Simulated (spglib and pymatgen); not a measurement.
Simulated powder pattern, Cu Kα, λ = 1.54184 Å (kinematic, ideal powder, no thermal factors, no anomalous dispersion; the 14 strongest lines at most, above 1 %, up to 2θ = 90°):

```tsv
2θ (°)	I/Imax (%)
10.96	38
20.80	14
28.35	21
29.10	15
33.15	22
33.31	13
35.67	38
37.78	100
37.93	46
49.49	14
59.42	16
65.48	19
71.27	18
72.41	13
```

Q: To which candidate does the pattern belong?
A. CeMg, C2/m (No. 12), a = 11.2093 Å, b = 3.3851 Å, c = 5.9437 Å, α = γ = 90.00°, β = 111.52°
B. Mg3Cd, Pm-3m (No. 221), a = b = c = 4.4061 Å, α = β = γ = 90.00°
C. Mg3Cd, Pmm2 (No. 25), a = 3.2062 Å, b = 5.0284 Å, c = 5.3494 Å, α = β = γ = 90.00°
D. MgCd2, Cmcm (No. 63), a = 3.1256 Å, b = 16.1392 Å, c = 5.0335 Å, α = β = γ = 90.00°

A: D, MgCd2, Cmcm (No. 63), a = 3.1256 Å, b = 16.1392 Å, c = 5.0335 Å, α = β = γ = 90.00°

Other candidates: Mg3Cd, DFT-relaxed, Materials Project mp-978273; Mg3Cd, DFT-relaxed, Materials Project mp-1016237; CeMg, DFT-relaxed, Materials Project mp-1038816.

Coordinates from mp-1094804 of the Materials Project (computed, not measured). By spglib and pymatgen, symprec 0.01 Å.
